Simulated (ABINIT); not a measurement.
A self-consistent single point of CsI (Pm-3m, 2 atoms in the cell) with ABINIT.

Level of theory: PBE, norm-conserving pseudopotentials (PseudoDojo nc-sr-05 PBE standard) (plane waves; ABINIT).

The change in words: lattice scaled by 0.98. Reference geometry:
```xyz
2
Lattice="4.5700 0.0000 0.0000 0.0000 4.5700 0.0000 0.0000 0.0000 4.5700" Properties=species:S:1:pos:R:3 pbc="T T T"
Cs     0.0000     0.0000     0.0000
I      2.2850     2.2850     2.2850
```

Reference input (self-consistent single point, DFT, PBE, plane waves, norm-conserving pseudopotentials (PseudoDojo nc-sr-05 PBE standard)): pseudos = [Cs.upf, I.upf]; ecut = 35 Ha; occopt = 3; tsmear = 0.01 eV; ngkpt = 4 4 4; nshiftk = 1; shiftk = 0 0 0; potentials = PseudoDojo nc-sr-05 PBE standard; nband = 13; kptopt = 1; nstep = 50; tolvrs = 1e-12. This run's input differs from it in these lines:

```diff
@@ -3,3 +3,3 @@
 pseudos "Cs.upf, I.upf"
-acell 8.6360483895 8.6360483895 8.6360483895
+acell 8.4633274217 8.4633274217 8.4633274217
 rprim
```

Output, abridged:

```
--- !BeginCycle
solver: {iscf: 7, nstep: 50, nline: 4, wfoptalg: 0, }
tolerances: {tolvrs: 1.00E-12, }
...

     iter   Etot(hartree)      deltaE(h)  residm     vres2
 ETOT  1  -36.409404838181    -3.641E+01 2.061E-02 8.741E+01
 ETOT  2  -36.425701397485    -1.630E-02 1.973E-03 3.167E+00
 ETOT  3  -36.425856053143    -1.547E-04 6.125E-04 2.762E-01
 ETOT  4  -36.425869824480    -1.377E-05 1.290E-03 7.371E-03
 ETOT  5  -36.425870532402    -7.079E-07 2.088E-04 1.454E-04
   [... 4 lines left out ...]
 ETOT 10  -36.425870596478    -1.267E-11 8.093E-05 2.778E-10
 ETOT 11  -36.425870596479    -9.948E-13 2.844E-05 1.514E-10
 ETOT 12  -36.425870596480    -7.319E-13 6.075E-05 7.212E-12
 ETOT 13  -36.425870596481    -6.963E-13 2.054E-05 1.701E-13
 At SCF step   13       vres2   =  1.70E-13 < tolvrs=  1.00E-12 =>converged.

 Cartesian components of stress tensor (hartree/bohr^3)
  sigma(1 1)= -5.62034381E-05  sigma(3 2)=  0.00000000E+00
  sigma(2 2)= -5.62034381E-05  sigma(3 1)=  0.00000000E+00
  sigma(3 3)= -5.62034381E-05  sigma(2 1)=  0.00000000E+00

 ----iterations are completed or convergence reached----

 reduced coordinates (array xred) for    2 atoms
       0.000000000000      0.000000000000      0.000000000000
       0.500000000000      0.500000000000      0.500000000000
 cartesian forces (eV/Angstrom) at end:
    1     -0.00000000000000    -0.00000000000000    -0.00000000000000
    2     -0.00000000000000    -0.00000000000000    -0.00000000000000
 frms,max,avg= 0.0000000E+00 0.0000000E+00   0.000E+00  0.000E+00  0.000E+00 e/A
   [... lines left out ...]
 Fermi (or HOMO) energy (hartree) =   0.15685   Average Vxc (hartree)=  -0.29654
   [... lines left out ...]
total_energy        : -3.64258705964809E+01
total_energy_eV     : -9.91198347235529E+02
band_energy         : -2.95774770168703E+00
...

-Cartesian components of stress tensor (GPa)         [Pressure=  1.6536E+00 GPa]
- sigma(1 1)= -1.65356196E+00  sigma(3 2)=  0.00000000E+00
- sigma(2 2)= -1.65356196E+00  sigma(3 1)=  0.00000000E+00
- sigma(3 3)= -1.65356196E+00  sigma(2 1)=  0.00000000E+00

 Calculation completed.
```

The run converged in 13 iterations. Against the reference run the free energy goes up by 20.4 meV/atom, the pressure goes from 0.72 to 1.65 GPa and the gap on the mesh goes from 3.873 to 4.085 eV.

The starting cell has typed, rounded lattice constants, without a prior relaxation at this level. For this run, on top of that: lattice scaled by 0.98. Spin-orbit coupling is off.

Cost on one core of a shared machine: roughly 50 s.
